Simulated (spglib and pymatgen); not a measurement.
## ErGaAg: one structure

An unreduced description of a crystal follows.

```
ErGaAg
1.0
   15.80580     2.62377     1.37951
   11.37496    -0.96038     1.41132
    2.04035    -1.83835    -5.07036
Ag Er Ga
4 4 4
Direct
  0.05163   0.36292   0.80117
  0.05163   0.86292   0.30117
  0.70749   0.25637   0.69462
  0.70749   0.75637   0.19462
  0.41658   0.39609   0.83434
  0.41658   0.89609   0.33434
  0.34254   0.22321   0.66146
  0.34254   0.72321   0.16146
  0.03985   0.17201   0.61026
  0.03985   0.67201   0.11026
  0.71927   0.94728   0.38553
  0.71927   0.44728   0.88553
```

### Question
Find the space group, the conventional cell and the occupied Wyckoff positions.

### Answer
Monoclinic, point group 2/m, Pearson symbol mS12; the primitive cell holds 6 atoms. Sites, in one of the equivalent choices of origin:

Space group C2/m (No. 12); a = 10.453 Å, b = 4.545 Å, c = 7.092 Å, α = 90.00°, β = 131.92°, γ = 90.00°

```tsv
atom	site	symmetry	x	y	z
Er	4i	m	0.0370	0.5000	0.2901
Ga	4i	m	0.1603	0.0000	0.1150
Ag	4i	m	0.1721	0.0000	0.7214
```

Coordinates from mp-1225546 of the Materials Project (computed, not measured). By spglib and pymatgen, symprec 0.01 Å.
